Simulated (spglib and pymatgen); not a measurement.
Ce(Ge$_{3}$Pt)$_{4}$: one structure

```
Ce(Ge3Pt)4
1.0
   -4.31937     4.31937     4.31937
    4.31937    -4.31937     4.31937
    4.31937     4.31937    -4.31937
Ce Ge Pt
1 12 4
Direct
  0.00000   0.00000   0.00000
  0.35419   0.15010   0.50429
  0.64581   0.84990   0.49571
  0.64581   0.15010   0.79591
  0.35419   0.84990   0.20409
  0.50429   0.35419   0.15010
  0.49571   0.64581   0.84990
  0.79591   0.64581   0.15010
  0.20409   0.35419   0.84990
  0.15010   0.50429   0.35419
  0.84990   0.49571   0.64581
  0.15010   0.79591   0.64581
  0.84990   0.20409   0.35419
  0.00000   0.00000   0.50000
  0.50000   0.50000   0.50000
  0.00000   0.50000   0.00000
  0.50000   0.00000   0.00000
```

Question: Give the reciprocal lattice vectors (with 2π) and the volume of the Brillouin zone.

Answer: rows in 1/Å:
```
0.0000  0.7273  0.7273
0.7273  0.0000  0.7273
0.7273  0.7273  0.0000
```

Zone volume 0.7695 Å⁻³.

Question: How many irreducible k-points remain of a Γ-centred 6×6×6 mesh, with time reversal?

Answer: 18 of 216.

Question: Give a standard band path and its points in this reciprocal basis.

Answer: One answer among several that fit: the path of Hinuma et al. (seekpath, lattice type cI1): Γ–H, H–N, N–Γ, Γ–P, P–H, P–N.

```json
[
 {"point": "Γ", "k1": "0.0000", "k2": "0.0000", "k3": "0.0000"},
 {"point": "H", "k1": "0.5000", "k2": "-0.5000", "k3": "0.5000"},
 {"point": "N", "k1": "0.0000", "k2": "0.0000", "k3": "0.5000"},
 {"point": "P", "k1": "0.2500", "k2": "0.2500", "k3": "0.2500"}
]
```

Coordinates from mp-1190040 of the Materials Project (computed, not measured). Analysis: spglib and pymatgen, 0.01 Å.
